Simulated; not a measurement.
Species: C$_{4}$H$_{10}$N (charge 0, doublet). It need not be the lowest isomer of its formula. SMILES: C(C)(C)C[NH]
Geometry from a B3LYP-D3(BJ)/def2-TZVP optimisation:
```xyz
15

C     -0.4741     1.3989    -0.5280
C     -0.3860    -0.1168    -0.3637
C     -1.6986    -0.7032     0.1524
C      0.7724    -0.4973     0.5582
N      2.0499    -0.1033     0.0353
H      0.4730     1.8054    -0.8833
H     -0.7121     1.8767     0.4275
H     -1.2551     1.6720    -1.2400
H     -0.1676    -0.5559    -1.3430
H     -1.6484    -1.7916     0.2341
H     -2.5265    -0.4556    -0.5142
H     -1.9413    -0.3047     1.1417
H      0.7706    -1.5865     0.7367
H      0.6151    -0.0514     1.5568
H      2.7601    -0.3746     0.7229
```
Charge 0, spin multiplicity 2.

Parts of the frozen-core correlation energy in STO-3G (hartree). Frozen orbitals: 5; correlated occupied orbitals by spin: 16 and 15; virtual: 14 and 15. UHF or UKS for open shells. No spin-orbit coupling. No relativistic terms.

```json
[
 {"term": "reference (HF)", "value": "-209.16292"},
 {"term": "MP2 opposite-spin", "value": "-0.20946"},
 {"term": "MP2 same-spin", "value": "-0.02453"},
 {"term": "CCSD correlation", "value": "-0.31376"},
 {"term": "(T)", "value": "-0.00198"},
 {"term": "T1 diagnostic", "value": "0.004"},
 {"term": "largest doubles amplitude", "value": "0.028"},
 {"term": "<S^2> of the reference", "value": "0.758"}
]
```
